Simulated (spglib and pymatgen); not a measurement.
```yaml
crystal:
  lattice:
    - [-3.10979, 3.10979, 2.04443]
    - [3.10979, -3.10979, 2.04443]
    - [3.10979, 3.10979, -2.04443]
  atoms:
    - { symbol: Li, position: [0.22046, 0.38575, 0.60621] }
    - { symbol: Li, position: [0.77954, 0.61425, 0.39379] }
    - { symbol: Li, position: [0.61425, 0.22046, 0.83471] }
    - { symbol: Li, position: [0.38575, 0.77954, 0.16529] }
    - { symbol: H, position: [0.26512, 0.06629, 0.33141] }
    - { symbol: H, position: [0.73488, 0.93371, 0.66859] }
    - { symbol: H, position: [0.93371, 0.26512, 0.19883] }
    - { symbol: H, position: [0.06629, 0.73488, 0.80117] }
    - { symbol: Rh, position: [0.00000, 0.00000, 0.00000] }
```

Task: Give the reciprocal lattice vectors (with 2π) and the volume of the Brillouin zone.

Result: rows in 1/Å:
```
0.0000  1.0102  1.5367
1.0102  0.0000  1.5367
1.0102  1.0102  0.0000
```

Zone volume 3.136 Å⁻³.

Task: How many irreducible k-points remain of a Γ-centred 7×7×7 mesh, with time reversal?

Result: 52 of 343.

The structure is the DFT-relaxed one (GGA, GGA+U or r2SCAN) of Materials Project entry mp-27797. (spglib and pymatgen; tolerance 0.01 Å.)
